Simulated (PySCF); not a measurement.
Gas-phase reaction: 2 BCl₂NH₂ + N₂ ⇌ 2 B + 4 NH + 2 Cl₂

Energies from PySCF, thermal terms from the rigid-rotor harmonic-oscillator model, ideal gas at 1 bar. † marks an energy on the PBE0/def2-TZVP geometry and frequencies. MP2 freezes the core. Open shells (unrestricted): B (multiplicity 2, electronic degeneracy 6), NH (multiplicity 3); the rest are closed-shell singlets. Spin-orbit splitting is ignored; it lowers the true energy and changes the entropy of B. BCl₂NH₂: computed as isolated molecules; such fragments, hydroxides, amides, oligomers or adducts are transient or little studied in the gas. MP2 isn't extrapolated to the basis-set limit; its ΔH°(298 K) is 3559.9 kJ in def2-SVP and 3526.8 kJ in def2-TZVPP. The harmonic model lacks anharmonicity and excited electronic states, which grow with temperature; levels with a mode under 35 cm⁻¹ are left out. Internal rotation in BCl₂NH₂ is treated as a harmonic vibration of one conformer, which makes the entropy rough.

| level | ΔE electronic, kJ | ΔH°(298 K), kJ | ΔS°(298 K), J/K | ΔG°(1200 K), kJ |
|---|---|---|---|---|
| BLYP/def2-TZVP† | 3390 | 3309 | 697 | 2456 |
| MP2/def2-TZVPP† | 3607 | 3527 | 697 | 2673 |
| PBE/def2-TZVP† | 3529 | 3448 | 697 | 2595 |
| PBE0/def2-SVP† | 3588 | 3507 | 697 | 2654 |
| LDA/def2-TZVP† | 3954 | 3873 | 697 | 3019 |
| ωB97X-V/def2-TZVP† | 3494 | 3413 | 697 | 2560 |
ΔH° is lowest at BLYP/def2-TZVP† and highest at LDA/def2-TZVP†. No reference value is set beside these.
